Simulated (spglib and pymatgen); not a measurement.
Simulated powder pattern, Co Kα, λ = 1.79026 Å (kinematic, ideal powder, no thermal factors, no anomalous dispersion; the 14 strongest lines at most, above 1 %, up to 2θ = 90°):

```tsv
2θ (°)	I/Imax (%)
26.41	6.0
37.69	3.4
42.34	100
46.61	49
54.37	1.3
61.43	1.4
68.05	20
71.24	21
74.37	23
80.49	17
```

Problem. Which structure gives this pattern?
A) V2CuO6, P-1 (No. 2), a = 3.6544 Å, b = 4.9677 Å, c = 6.7955 Å, α = 76.73°, β = 85.37°, γ = 74.00°
B) NaCuO2, C2/m (No. 12), a = 6.3480 Å, b = 2.7363 Å, c = 6.0512 Å, α = γ = 90.00°, β = 120.45°
C) CaCu3O4, Pm-3n (No. 223), a = b = c = 5.5418 Å, α = β = γ = 90.00°
D) ScCuO2, R-3m, hexagonal axes (No. 166), a = b = 3.2232 Å, c = 17.0687 Å, α = β = 90.00°, γ = 120.00°

Solution. C, CaCu3O4, Pm-3n (No. 223), a = b = c = 5.5418 Å, α = β = γ = 90.00°

Other candidates: ScCuO2, DFT-relaxed, Materials Project mp-4636; NaCuO2, DFT-relaxed, Materials Project mp-4541; V2CuO6, DFT-relaxed, Materials Project mp-2234110.

Structure: Materials Project mp-1147653, relaxed with DFT. (spglib and pymatgen; tolerance 0.01 Å.)
